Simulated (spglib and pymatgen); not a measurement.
Given:

```xyz
18
Lattice="-4.8493 4.8493 7.6010 4.8493 -4.8493 7.6010 4.8493 4.8493 -7.6010" Properties=species:S:1:pos:R:3 pbc="T T T"
Cs     3.2891     1.5602     0.0000
Cs     1.5602     3.2891     7.6010
Cs     3.2891    -1.5602     7.6010
Cs     1.5602     6.4095     0.0000
Cs     0.0000     0.0000    11.4016
Cs     0.0000     0.0000     3.8005
Zn     0.0000     4.8493     3.8005
Zn     4.8493     0.0000     3.8005
Br     0.0000     0.0000     0.0000
Br     0.0000     0.0000     7.6010
Br     6.2206    -1.3713     5.2289
Br    -1.3713     6.2206     2.3721
Br     1.3713     6.2206     5.2289
Br     3.4780    -1.3713     2.3721
Br     3.4780     1.3713     5.2289
Br     1.3713     3.4780     2.3721
Br    -1.3713     3.4780     5.2289
Br     6.2206     1.3713     2.3721
```

Task: Find the space group, the conventional cell and the occupied Wyckoff positions.

Result: Tetragonal, point group 4/mmm, Pearson symbol tI36; the primitive cell holds 18 atoms. Sites, in one of the equivalent choices of origin:

Space group I4/mcm (No. 140); a = 9.6986 Å, b = 9.6986 Å, c = 15.2021 Å, α = 90.00°, β = 90.00°, γ = 90.00°

| atom | site | symmetry | x | y | z |
|---|---|---|---|---|---|
| Cs | 8h | m.2m | 0.3391 | 0.1609 | 0.0000 |
| Cs | 4a | 422 | 0.0000 | 0.0000 | 0.2500 |
| Zn | 4b | -42m | 0.0000 | 0.5000 | 0.2500 |
| Br | 4c | 4/m.. | 0.0000 | 0.0000 | 0.0000 |
| Br | 16l | ..m | 0.1414 | 0.3586 | 0.1560 |

Coordinates from mp-1188115 of the Materials Project (computed, not measured). By spglib and pymatgen, symprec 0.01 Å.
